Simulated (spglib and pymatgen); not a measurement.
**Cs₃Bi₂Br₉ in P-3m1**

Space group P-3m1 (No. 164); a = 8.014 Å, b = 8.014 Å, c = 9.945 Å, α = 90.00°, β = 90.00°, γ = 120.00°

```
atom  site  symmetry       x       y       z
----  ----  --------  ------  ------  ------
Cs      2d       3m.  0.3333  0.6667  0.3372
Cs      1a      -3m.  0.0000  0.0000  0.0000
Bi      2d       3m.  0.6667  0.3333  0.1895
Br      6i       .m.  0.3338  0.1669  0.3376
Br      3e     .2/m.  0.0000  0.5000  0.0000
```

**Question.** Expand the sites to the full conventional cell.

**Answer.** 14 atoms, in fractional coordinates:

| atom | x | y | z |
|---|---|---|---|
| Cs | 0.3333 | 0.6667 | 0.3372 |
| Cs | 0.6667 | 0.3333 | 0.6628 |
| Cs | 0.0000 | 0.0000 | 0.0000 |
| Bi | 0.3333 | 0.6667 | 0.8105 |
| Bi | 0.6667 | 0.3333 | 0.1895 |
| Br | 0.1669 | 0.3338 | 0.6624 |
| Br | 0.1669 | 0.8331 | 0.6624 |
| Br | 0.3338 | 0.1669 | 0.3376 |
| Br | 0.6662 | 0.8331 | 0.6624 |
| Br | 0.8331 | 0.1669 | 0.3376 |
| Br | 0.8331 | 0.6662 | 0.3376 |
| Br | 0.0000 | 0.5000 | 0.0000 |
| Br | 0.5000 | 0.0000 | 0.0000 |
| Br | 0.5000 | 0.5000 | 0.0000 |

Coordinates from mp-27544 of the Materials Project (computed, not measured). Worked out with spglib and pymatgen to 0.01 Å.
